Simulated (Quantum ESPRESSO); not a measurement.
Field gradients of Mg$_{2}$P$_{2}$O$_{7}$ from a PBE PAW density (pw.x of a modified build of Quantum ESPRESSO, JTH datasets) with the all-electron reconstruction of Petrilli and co-workers, 22.5 Ha, k-mesh 5×5×5 through Γ:

```
CELL_PARAMETERS angstrom
      3.22015    -4.13844     0.00000
      3.22015     4.13844     0.00000
     -1.05229     0.00000     4.37320
ATOMIC_POSITIONS crystal
  Mg 0.68793 0.31207 0.50000
  Mg 0.31207 0.68793 0.50000
  P  0.78009 0.78009 0.09325
  P  0.21991 0.21991 0.90675
  O  0.92560 0.62126 0.27967
  O  0.07440 0.37874 0.72033
  O  0.37874 0.07440 0.72033
  O  0.62126 0.92560 0.27967
  O  0.00000 0.00000 0.00000
  O  0.61907 0.61907 0.78722
  O  0.38093 0.38093 0.21278
```
The cell comes from the Materials Project (a computed structure). It is Mg2P2O7 in C2/m; whether this form has been observed was not checked. Stability against distortions was not tested. Forces on the atoms reach 0.63 eV/Å at this level.

Vzz is the sum of three terms, each taken along its main axis: the smooth valence density, the ions (nucleus and frozen core) with the augmentation charges of all other spheres, and the all-electron minus smooth density in the atom's own sphere. The split hangs on the datasets.  Cores are frozen. Against all-electron runs on small test molecules, this scheme's |Vzz| missed by −2 to +6 % on O. Mg, P had no test against all-electron runs.

```tsv
site	smooth valence density	ions and other spheres	own sphere	Vzz (a.u.)
Mg (atoms 1, 2)	0.118	-0.107	(withheld)	(withheld)
P (atoms 3, 4)	0.155	-0.054	(withheld)	(withheld)
O1 (atoms 5, 6, 7, 8)	-0.278	0.526	(withheld)	(withheld)
O2 (atom 9)	-0.547	0.942	(withheld)	(withheld)
O3 (atoms 10, 11)	-0.269	0.524	(withheld)	(withheld)
```

Task: Complete the blanks.

Result: 
- Mg (atoms 1, 2), own sphere: 0.186
- Mg (atoms 1, 2), Vzz (a.u.): 0.197
- P (atoms 3, 4), own sphere: 0.602
- P (atoms 3, 4), Vzz (a.u.): 0.703
- O1 (atoms 5, 6, 7, 8), own sphere: 0.663
- O1 (atoms 5, 6, 7, 8), Vzz (a.u.): 0.911
- O2 (atom 9), own sphere: 1.140
- O2 (atom 9), Vzz (a.u.): 1.535
- O3 (atoms 10, 11), own sphere: 0.692
- O3 (atoms 10, 11), Vzz (a.u.): 0.947
